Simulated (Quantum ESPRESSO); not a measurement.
## Variants of one calculation on a (001) slab of Ir (cut from a parent of space group no. 225; 6 atoms in the cell)

```yaml
crystal:
  lattice:
    - [2.72514, 0.00000, 0.00000]
    - [-2.72514, 2.72514, 0.00000]
    - [0.00000, 0.00000, 19.63490]
  atoms:
    - { symbol: Ir, position: [0.96546, 0.99153, 0.35242] }
    - { symbol: Ir, position: [0.02855, 0.51508, 0.25309] }
    - { symbol: Ir, position: [0.02585, 0.01320, 0.54877] }
    - { symbol: Ir, position: [0.99206, 0.49890, 0.45310] }
    - { symbol: Ir, position: [0.98307, 0.98331, 0.74491] }
    - { symbol: Ir, position: [0.00501, 0.49798, 0.64773] }
```

Base run A: PBE, PSlibrary PAW (PBE) pseudopotentials (Quantum ESPRESSO), self-consistent single point.

Its settings: ecutwfc = 35 Ry; ecutrho = 350 Ry; occupations = smearing; smearing = marzari-vanderbilt; degauss = 0.0073499 Ry; mixing_mode = local-TF; potentials = {Ir: Ir.pbe-n-kjpaw_psl.1.0.0.UPF}; K_POINTS = automatic 9 7 1 0 0 0; conv_thr = 1e-09 Ry; mixing_beta = 0.5.

The starting cell comes from a database of computed structures (which also holds hypothetical and non-ambient phases and stackings), without a prior relaxation at this level. The slab is cut from that crystal, and its faces are unrelaxed. Its atoms were displaced at random. Spin polarisation is off. In the base run, forces exceed 1 eV/Å.

ΔF is the free energy per atom less that of run A. 

Runs:
- B: conv_thr: 1e-09 Ry → 0.0073 Ry
- C: K_POINTS: automatic 9 7 1 0 0 0 → automatic 9 7 1 1 1 0
- D: ecutrho: 350 Ry → 420 Ry
- E: K_POINTS: automatic 9 7 1 0 0 0 → automatic 11 8 1 0 0 0
- F: nosym: default → true
- G: mixing_ndim: default → 2

```csv
run,ΔF (meV/atom),largest force (eV/Å),k-points
A,0.00,1.157,111
B,13.6,2.645,111
C,4.3,1.146,120
D,0.02,1.157,111
E,0.86,1.140,159
F,-0.04,1.152,32
G,0.00,1.158,111
```

Run B against A: The free energy rises by 13.6 meV/atom and the largest force goes from 1.157 to 2.645 eV/Å.

Run E against A: The free energy hardly moves (within 1 meV/atom) and the largest force goes from 1.157 to 1.140 eV/Å.
